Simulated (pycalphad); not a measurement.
CALPHAD calculation (pycalphad, COST 507 light-alloy database (1999)), 1 atm. The data set is of 1999 and partly superseded. Phase fractions are per mole of atoms.

Q: Give the equilibrium state of W-3.24Al (at.%) at 277 °C.

A: BCC_A2, fraction 0.995, with 2.8 Al at.%; AL4W, fraction 0.005, with 80.0 Al at.%.

Database names, with the compositions (at.%) that they take in these runs: AL4W: Al 80 W 20. BCC_A2 is bcc.
